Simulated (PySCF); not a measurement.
PySCF job for C3H8ClFSi, SMILES C[Si@H](F)CCCl, TDDFT-PBE/def2-SVPD. The structure is a stationary point at ωB97X-D3(BJ)/def2-SVP. The structure was generated by enumeration; whether it is a known compound was not checked. The values are those of a single conformer.

```python
import numpy as np
from pyscf import gto, scf, dft, tdscf

mol = gto.M(
    atom='''
    C     2.75157056   -0.66379395    0.54780345
    Si    1.12071690   -0.00682377   -0.07660610
    F     0.97586237    1.52914924    0.46085209
    C    -0.30624160   -1.03723566    0.59480484
    C    -1.55346252   -1.03175909   -0.27811402
    Cl   -2.11319719    0.64176066   -0.58724779
    H     2.75941294   -0.70986705    1.64883777
    H     3.58632916   -0.02049462    0.22792071
    H     2.93648062   -1.67961291    0.16104392
    H     1.08106460    0.02446919   -1.56491778
    H    -0.54990409   -0.66382645    1.60434436
    H     0.03812764   -2.08012333    0.71780874
    H    -1.35834823   -1.48344118   -1.26131182
    H    -2.39280688   -1.56711283    0.18733765
    ''',
    basis='def2-SVPD',
    charge=0,
    spin=0,
    max_memory=1600,
    verbose=4,
)
mf = dft.RKS(mol, xc='pbe').density_fit(auxbasis='def2-universal-jkfit')
mf.grids.level = 3
mf.conv_tol = 1e-9
mf.max_cycle = 100
mf.kernel()
mf.grids = dft.Grids(mol).set(level=1).build(with_non0tab=True)  # coarser grid for the response kernel
td = tdscf.TDDFT(mf)
td.singlet = True
td.nstates = 10
td.conv_tol = 1e-4
td.positive_eig_threshold = 1e-6
td.kernel(x0=td.get_init_guess(mf, 15))
td.analyze()
tt = tdscf.TDA(mf)
tt.singlet = False
tt.nstates = 4
tt.conv_tol = 1e-4
tt.positive_eig_threshold = 1e-6
tt.kernel(x0=tt.get_init_guess(mf, 9))
tt.analyze(verbose=3)
```

Program output:

```
PySCF version 2.14.0

[INPUT] verbose = 4
[INPUT] num. atoms = 14
[INPUT] num. electrons = 66
[INPUT] charge = 0
[INPUT] spin (= nelec alpha-beta = 2S) = 0
[INPUT] symmetry False subgroup None
[INPUT] Mole.unit = angstrom
[INPUT] Symbol           X                Y                Z      unit          X                Y                Z       unit  Magmom
[INPUT]  1 C      2.751570560000  -0.663793950000   0.547803450000 AA    5.199714770816  -1.254388768643   1.035198490592 Bohr   0.0
[INPUT]  2 Si     1.120716900000  -0.006823770000  -0.076606100000 AA    2.117848004172  -0.012895056437  -0.144764548471 Bohr   0.0
[INPUT]  3 F      0.975862370000   1.529149240000   0.460852090000 AA    1.844112614569   2.889673267187   0.870884234033 Bohr   0.0
[INPUT]  4 C     -0.306241600000  -1.037235660000   0.594804840000 AA   -0.578712751949  -1.960091324032   1.124018245166 Bohr   0.0
[INPUT]  5 C     -1.553462520000  -1.031759090000  -0.278114020000 AA   -2.935618707577  -1.949742106630  -0.525559329202 Bohr   0.0
[INPUT]  6 Cl    -2.113197190000   0.641760660000  -0.587247790000 AA   -3.993363936300   1.212751884920  -1.109737490356 Bohr   0.0
[INPUT]  7 H      2.759412940000  -0.709867050000   1.648837770000 AA    5.214534721181  -1.341454309353   3.115851809139 Bohr   0.0
[INPUT]  8 H      3.586329160000  -0.020494620000   0.227920710000 AA    6.777179904941  -0.038729218827   0.430707720016 Bohr   0.0
[INPUT]  9 H      2.936480620000  -1.679612910000   0.161043920000 AA    5.549144141893  -3.174008395184   0.304328902826 Bohr   0.0
[INPUT] 10 H      1.081064600000   0.024469190000  -1.564917780000 AA    2.042916016962   0.046240067590  -2.957266011662 Bohr   0.0
[INPUT] 11 H     -0.549904090000  -0.663826450000   1.604344360000 AA   -1.039168124878  -1.254450184742   3.031771449891 Bohr   0.0
[INPUT] 12 H      0.038127640000  -2.080123330000   0.717808740000 AA    0.072050797376  -3.930863399018   1.356461928419 Bohr   0.0
[INPUT] 13 H     -1.358348230000  -1.483441180000  -1.261311820000 AA   -2.566906136488  -2.803297552102  -2.383533897477 Bohr   0.0
[INPUT] 14 H     -2.392806880000  -1.567112830000   0.187337650000 AA   -4.521749672175  -2.961414054992   0.354016851320 Bohr   0.0

nuclear repulsion = 374.819855069606
number of shells = 86
number of NR pGTOs = 290
number of NR cGTOs = 198
basis = def2-SVPD
ecp = {}


[settings echo left out]
init E= -967.864762390625
  HOMO = -0.317037671240393  LUMO = -0.0574696329021176  gap/eV = 7.06321
cycle= 1 E= -967.654469524628  delta_E= 0.21  |g|= 0.698  |ddm|= 4.76
  HOMO = -0.177945240375437  LUMO = -0.000620143697994457  gap/eV = 4.82526
cycle= 2 E= -967.429696366181  delta_E= 0.225  |g|= 1.29  |ddm|= 1.87
  HOMO = -0.247704431261664  LUMO = -0.0130237980886729  gap/eV = 6.38599
cycle= 3 E= -967.757157996984  delta_E= -0.327  |g|= 0.197  |ddm|=  1.2
  HOMO = -0.257719234223016  LUMO = -0.0196103469312652  gap/eV = 6.47927
cycle= 4 E= -967.764989406173  delta_E= -0.00783  |g|= 0.0471  |ddm|= 0.249
  HOMO = -0.259439509940949  LUMO = -0.0202632140055417  gap/eV = 6.50832
cycle= 5 E= -967.76543798817  delta_E= -0.000449  |g|= 0.014  |ddm|= 0.0786
  HOMO = -0.258105711454365  LUMO = -0.0194902098100611  gap/eV = 6.49306
cycle= 6 E= -967.76549665642  delta_E= -5.87e-05  |g|= 0.00382  |ddm|= 0.0302
  HOMO = -0.258257794209276  LUMO = -0.0194329114329674  gap/eV = 6.49876
cycle= 7 E= -967.765500117369  delta_E= -3.46e-06  |g|= 0.00155  |ddm|= 0.0068
  HOMO = -0.258287770172625  LUMO = -0.0195189958335216  gap/eV = 6.49723
cycle= 8 E= -967.765500710843  delta_E= -5.93e-07  |g|= 0.000289  |ddm|= 0.00215
  HOMO = -0.258261279116709  LUMO = -0.0194989724790866  gap/eV = 6.49705
cycle= 9 E= -967.765500729637  delta_E= -1.88e-08  |g|= 8.15e-05  |ddm|= 0.000511
  HOMO = -0.25826975647732  LUMO = -0.0195054667720487  gap/eV = 6.49711
cycle= 10 E= -967.76550073146  delta_E= -1.82e-09  |g|= 1.31e-05  |ddm|= 0.000152
  HOMO = -0.258269187711834  LUMO = -0.0195049443052624  gap/eV = 6.49711
cycle= 11 E= -967.765500731499  delta_E= -3.96e-11  |g|= 7.69e-06  |ddm|= 3.59e-05
  HOMO = -0.258269718219968  LUMO = -0.0195052345224869  gap/eV = 6.49711
Extra cycle  E= -967.765500731483  delta_E= 1.57e-11  |g|= 1.11e-05  |ddm|= 2.86e-05
converged SCF energy = -967.765500731483
tot grids = 53344
Overwritten attributes  positive_eig_threshold  of <class 'pyscf.tdscf.rks.CasidaTDDFT'>


******** <class 'pyscf.tdscf.rks.CasidaTDDFT'> for <class 'pyscf.df.df_jk.DFRKS'> ********
nstates = 10 singlet
deg_eia_thresh = 1.000e-03
wfnsym = None
conv_tol = 0.0001
eigh lindep = 1e-12
eigh level_shift = 0
eigh max_cycle = 100


Excitation energies (eV)
[6.68472843 6.80738125 6.88092081 6.95881197 7.00199543 7.09313951
 7.15939721 7.22430299 7.32279652 7.35883602]

** Singlet excitation energies and oscillator strengths **
Excited State   1:      6.68473 eV    185.47 nm  f=0.0007
      33 -> 34        0.66506
      33 -> 35       -0.20090
Excited State   2:      6.80738 eV    182.13 nm  f=0.0044
      32 -> 34       -0.62794
      32 -> 35        0.27794
Excited State   3:      6.88092 eV    180.19 nm  f=0.0048
      33 -> 34       -0.17324
      33 -> 35       -0.65445
      33 -> 36        0.11038
Excited State   4:      6.95881 eV    178.17 nm  f=0.0028
      32 -> 35        0.16551
      33 -> 36        0.67744
Excited State   5:      7.00200 eV    177.07 nm  f=0.0038
      31 -> 34        0.14522
      32 -> 34       -0.25024
      32 -> 35       -0.60250
      32 -> 37        0.10063
      33 -> 36        0.14489
Excited State   6:      7.09314 eV    174.79 nm  f=0.0246
      32 -> 36       -0.68268
Excited State   7:      7.15940 eV    173.18 nm  f=0.0017
      31 -> 34       -0.57225
      32 -> 34       -0.11395
      32 -> 35       -0.10757
      32 -> 37        0.12149
      33 -> 37       -0.33630
Excited State   8:      7.22430 eV    171.62 nm  f=0.0038
      30 -> 34       -0.38839
      31 -> 34        0.24425
      33 -> 37       -0.52577
Excited State   9:      7.32280 eV    169.31 nm  f=0.0278
      30 -> 34        0.56380
      31 -> 34        0.23902
      32 -> 37        0.10422
      33 -> 37       -0.30195
Excited State  10:      7.35884 eV    168.48 nm  f=0.0097
      30 -> 34        0.12732
      32 -> 34       -0.12325
      32 -> 37       -0.66820

** Transition electric dipole moments (AU) **
state          X           Y           Z        Dip. S.      Osc.
  1        -0.0648      0.0051     -0.0152      0.0045      0.0007
  2         0.0197      0.1575     -0.0308      0.0261      0.0044
  3         0.0846     -0.1300      0.0645      0.0282      0.0048
  4        -0.1062      0.0592      0.0380      0.0162      0.0028
  5         0.0918     -0.0764      0.0896      0.0223      0.0038
  6        -0.3282      0.0817     -0.1647      0.1415      0.0246
  7        -0.0644      0.0734     -0.0084      0.0096      0.0017
  8         0.0131      0.0201      0.1446      0.0215      0.0038
  9        -0.3794      0.0203      0.1017      0.1547      0.0278
 10         0.1164     -0.0522      0.1937      0.0538      0.0097

** Transition velocity dipole moments (imaginary part, AU) **
state          X           Y           Z        Dip. S.      Osc.
  1        -0.0131      0.0019     -0.0061      0.0002      0.0006
  2         0.0063      0.0408     -0.0043      0.0017      0.0046
  3         0.0189     -0.0325      0.0162      0.0017      0.0044
  4        -0.0265      0.0149      0.0081      0.0010      0.0026
  5         0.0257     -0.0205      0.0248      0.0017      0.0044
  6        -0.0854      0.0227     -0.0432      0.0097      0.0247
  7        -0.0131      0.0203     -0.0048      0.0006      0.0015
  8         0.0056      0.0039      0.0388      0.0015      0.0039
  9        -0.1023      0.0058      0.0308      0.0115      0.0284
 10         0.0310     -0.0135      0.0536      0.0040      0.0099

** Transition magnetic dipole moments (imaginary part, AU) **
state          X           Y           Z
  1        -0.2432      0.1817      0.1044
  2         0.2839      0.1258      0.0363
  3         0.0060      0.1248     -0.1288
  4        -0.1309      0.0284     -0.0463
  5         0.0736     -0.1580     -0.4165
  6         0.0510      0.2535     -0.2517
  7        -0.0940     -0.4512     -0.9851
  8        -0.3714     -0.1958     -0.2160
  9        -0.0734     -0.1990      0.1146
 10        -0.1693     -0.1469      0.3487
Overwritten attributes  positive_eig_threshold  of <class 'pyscf.tdscf.rks.TDA'>


******** <class 'pyscf.tdscf.rks.TDA'> for <class 'pyscf.df.df_jk.DFRKS'> ********
nstates = 4 triplet
deg_eia_thresh = 1.000e-03
wfnsym = None
conv_tol = 0.0001
eigh lindep = 1e-12
eigh level_shift = 0
eigh max_cycle = 100


Excitation energies (eV)
[6.21565008 6.3089024  6.73441782 6.87859628]

** Triplet excitation energies and oscillator strengths **
Excited State   1:      6.21565 eV    199.47 nm  f=0.0000
Excited State   2:      6.30890 eV    196.52 nm  f=0.0000
Excited State   3:      6.73442 eV    184.11 nm  f=0.0000
Excited State   4:      6.87860 eV    180.25 nm  f=0.0000
```

Self-consistency was reached.
